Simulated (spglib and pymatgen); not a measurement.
CeAlAu: a form to analyse

Here is the system:

```cif
data_Al2Au2Ce2
_chemical_formula_sum 'Ce2 Al2 Au2'
_space_group_name_H-M_alt 'P 1'
_space_group_IT_number 1
_cell_length_a 4.52288
_cell_length_b 4.52288
_cell_length_c 7.56359
_cell_angle_alpha 90.000
_cell_angle_beta 90.000
_cell_angle_gamma 120.000
loop_
_space_group_symop_operation_xyz
  'x, y, z'
loop_
_atom_site_label
_atom_site_type_symbol
_atom_site_fract_x
_atom_site_fract_y
_atom_site_fract_z
_atom_site_occupancy
Ce1 Ce 0.00000 0.00000 0.50000 1
Ce2 Ce 0.00000 0.00000 0.00000 1
Al1 Al 0.33333 0.66667 0.75000 1
Al2 Al 0.66667 0.33333 0.25000 1
Au1 Au 0.33333 0.66667 0.25000 1
Au2 Au 0.66667 0.33333 0.75000 1
```

Problem. Reduce this cell to its standard setting and name the space group.

Solution. Hexagonal, point group 6/mmm, Pearson symbol hP6; the primitive cell holds 6 atoms. Sites, in one of the equivalent choices of origin:

Space group P6₃/mmc (No. 194); a = b = 4.523 Å, c = 7.564 Å, α = β = 90.00°, γ = 120.00°

| atom | site | symmetry | x | y | z |
|---|---|---|---|---|---|
| Ce | 2a | -3m. | 0.0000 | 0.0000 | 0.0000 |
| Al | 2d | -6m2 | 0.6667 | 0.3333 | 0.2500 |
| Au | 2c | -6m2 | 0.3333 | 0.6667 | 0.2500 |

The structure is the DFT-relaxed one (GGA, GGA+U or r2SCAN) of Materials Project entry mp-1077768. Analysis: spglib and pymatgen, 0.01 Å.
